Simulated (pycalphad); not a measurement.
Source of the numbers: pycalphad with the COST 507 light-alloy database (1999); pressure 1 atm. These are 1990s assessments: newer ones move some temperatures and phases. Amounts are mole fractions of atoms.

**Question.** Give the equilibrium state of Mg-1.77Al-6.71Li (at.%) at 530 K.

**Answer.** hcp, fraction 0.982, with 0.91 Al, 5.9 Li at.%; ALLI, fraction 0.018, with 48.0 Al, 49.7 Li at.%.

**Question.** Give the equilibrium state of Mg-1.77Al-6.71Li (at.%) at 870 K.

**Answer.** hcp, fraction 0.957, with 1.6 Al, 6.6 Li at.%; liquid, fraction 0.043, with 5.8 Al, 9.4 Li at.%.

Database names, with the compositions (at.%) that they take in these runs: ALLI: Li 50 Al 48 Mg 2.
